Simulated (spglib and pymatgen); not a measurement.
V2O5: one structure

Space group Pnma (No. 62); a = 9.9843 Å, b = 3.5724 Å, c = 9.9715 Å, α = β = γ = 90.00°

```csv
atom,site,symmetry,x,y,z
V,4c,.m.,0.1252,0.7500,0.0154
V,4c,.m.,0.0704,0.2500,0.6048
O,4c,.m.,0.0039,0.7500,0.2534
O,4c,.m.,0.4366,0.2500,0.0433
O,4c,.m.,0.0709,0.2500,0.0355
O,4c,.m.,0.2902,0.2500,0.3801
O,4c,.m.,0.2441,0.2500,0.6398
```

Primitive lattice vectors (Å):
```
9.9843  0.0000  0.0000
0.0000  3.5724  0.0000
0.0000  0.0000  9.9715
```

**Question.** Give the reciprocal lattice vectors (with 2π) and the volume of the Brillouin zone.

**Answer.** rows in 1/Å:
```
0.6293  0.0000  0.0000
0.0000  1.7588  0.0000
0.0000  0.0000  0.6301
```

Zone volume 0.6974 Å⁻³.

**Question.** How many irreducible k-points remain of a Γ-centred 4×10×4 mesh, with time reversal?

**Answer.** 54 of 160.

Coordinates from mp-25288 of the Materials Project (computed, not measured). (spglib and pymatgen; tolerance 0.01 Å.)
